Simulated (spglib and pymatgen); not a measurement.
A powder of Zr$_{2}$Sb$_{3}$Pd is tetragonal.

Simulated powder pattern, Ag Kα, λ = 0.560885 Å (kinematic, ideal powder, no thermal factors, no anomalous dispersion; the 18 strongest lines at most, above 1 %, up to 2θ = 30°):

```tsv
2θ (°)	I/Imax (%)
10.97	33
11.05	29
11.49	12
12.07	100
13.66	61
13.73	57
16.28	54
18.74	14
19.67	14
19.72	24
20.20	12
21.36	33
23.10	19
25.07	16
25.67	11
26.05	11
26.14	21
26.94	16
```

### Question
What lattice and cell parameters give these lines?

### Answer
Centring P, a = b = 3.9613 Å, c = 8.7389 Å, α = β = γ = 90.00°. Lines: 10.97° (102), 11.05° (003), 11.49° (110), 12.07° (111), 13.66° (112), 13.73° (103), 16.28° (200), 18.74° (114), 19.67° (212), 19.72° (203), 20.20° (105), 21.36° (213), 23.10° (220), 25.07° (116), 25.67° (223), 26.05° (215), 26.14° (311), 26.94° (312). The structure behind the pattern has space group P-4m2 (No. 115); the lines alone need not fix it.

Coordinates from mp-1071230 of the Materials Project (computed, not measured). (spglib and pymatgen; tolerance 0.01 Å.)
